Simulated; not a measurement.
Someone proposes this structure and relaxes it. [pentachlorodisilane]+, multiplicity 4.

```xyz
8

Cl     1.6465    -1.9152     0.7799
Si     1.2148    -0.1772    -0.0684
Cl     2.1983     1.2823     0.7732
Si    -1.1114     0.1421     0.0198
Cl    -1.8504     0.3582     1.8909
Cl    -1.5952     1.9261    -0.9571
Cl    -2.1184    -1.3143    -0.9279
H      1.6158    -0.3020    -1.5104
```
Charge +1, spin multiplicity 4.

What does the optimisation end at, by PBE0/def2-SVP, unrestricted?

After 58 energy evaluations the energy has fallen by 3.39 eV and it ends as a complex of Cl2HSi + Cl3Si (closest contact Cl1···Cl5 2.7 Å, total charge +1). Against the intended bonding: No longer counted as bonds: Si2–Si4 (2.35 → 4.23 Å). The end point (C1): minimum.

Final geometry:
```xyz
8

Cl     0.8424    -1.6181     1.1727
Si     1.9094    -1.0185    -0.6377
Cl     1.8995     1.0248    -0.6290
Si    -1.6431     1.2262    -0.1468
Cl    -1.0588     0.1586     1.6895
Cl    -3.4052     2.0010     0.4858
Cl    -1.8136    -0.2020    -1.5835
H      3.2694    -1.5721    -0.3511
```

At this level the state lies 3.62 eV above the end found at multiplicity 2. At the end point <S²> = 3.76. On the way the run lingered on a plateau 0.48 eV above its end. Which piece holds the charge and spin is not read from the run. Bonds are judged by distance (1.2 times the sum of covalent radii, 1.32 for bridging hydrogen, 1.5 where pieces are held stiffly; atoms across a flat four-ring of two O, N, S or halogen bridges, and doubly bridged s-block atoms, are not joined).
